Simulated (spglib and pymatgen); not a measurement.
# Sn3As4 in P-43m

Space group P-43m (No. 215); a = 5.819 Å, b = 5.819 Å, c = 5.819 Å, α = 90.00°, β = 90.00°, γ = 90.00°

| atom | site | symmetry | x | y | z |
|---|---|---|---|---|---|
| Sn | 3d | -42.m | 0.0000 | 0.0000 | 0.5000 |
| As | 4e | .3m | 0.7157 | 0.7157 | 0.7157 |

Q: List all atoms of the conventional cell.

A: 7 atoms, in fractional coordinates:

```json
[
 {"atom": "Sn", "x": "0.0000", "y": "0.0000", "z": "0.5000"},
 {"atom": "Sn", "x": "0.0000", "y": "0.5000", "z": "0.0000"},
 {"atom": "Sn", "x": "0.5000", "y": "0.0000", "z": "0.0000"},
 {"atom": "As", "x": "0.2843", "y": "0.2843", "z": "0.7157"},
 {"atom": "As", "x": "0.2843", "y": "0.7157", "z": "0.2843"},
 {"atom": "As", "x": "0.7157", "y": "0.2843", "z": "0.2843"},
 {"atom": "As", "x": "0.7157", "y": "0.7157", "z": "0.7157"}
]
```

Structure: Materials Project mp-570377, relaxed with DFT. Worked out with spglib and pymatgen to 0.01 Å.
